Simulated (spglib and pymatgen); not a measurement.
Total pair distribution g(r) of the ideal crystal, all pairs weighted alike, broadened by a Gaussian of σ = 0.08 Å:

```tsv
r (Å)	g(r)
1.7	0.00
1.8	0.03
1.9	0.50
2.0	2.05
2.1	1.78
2.2	0.35
2.3	0.48
2.4	2.31
2.5	2.77
2.6	0.83
2.7	0.31
2.8	1.92
2.9	3.14
3.0	1.18
3.1	0.69
3.2	0.94
3.3	0.42
3.4	0.42
3.5	0.26
3.6	0.05
3.7	0.18
3.8	0.66
3.9	0.69
4.0	0.94
4.1	1.23
4.2	1.11
4.3	1.72
4.4	1.74
4.5	1.89
4.6	1.24
4.7	0.90
4.8	0.54
4.9	0.75
5.0	1.39
5.1	0.96
5.2	0.57
5.3	0.57
5.4	1.01
5.5	1.27
5.6	1.08
5.7	0.91
5.8	1.12
5.9	0.83
6.0	0.96
```

Q: To which candidate does the pair distribution belong?
A. HoCo3B2, P6/mmm (No. 191), a = b = 4.9667 Å, c = 2.9689 Å, α = β = 90.00°, γ = 120.00°
B. Ho2GaCo2, Immm (No. 71), a = 4.0840 Å, b = 5.3118 Å, c = 8.2418 Å, α = β = γ = 90.00°
C. HoCo4B, P6/mmm (No. 191), a = b = 4.9906 Å, c = 6.8541 Å, α = β = 90.00°, γ = 120.00°
D. HoCoC2, Amm2 (No. 38), a = 3.5279 Å, b = 4.4655 Å, c = 5.9512 Å, α = β = γ = 90.00°

A: C, HoCo4B, P6/mmm (No. 191), a = b = 4.9906 Å, c = 6.8541 Å, α = β = 90.00°, γ = 120.00°

Other candidates: Ho2GaCo2, DFT-relaxed, Materials Project mp-1206810; HoCoC2, DFT-relaxed, Materials Project mp-9241; HoCo3B2, DFT-relaxed, Materials Project mp-5313.

The structure is the DFT-relaxed one (GGA, GGA+U or r2SCAN) of Materials Project entry mp-1103652. By spglib and pymatgen, symprec 0.01 Å.
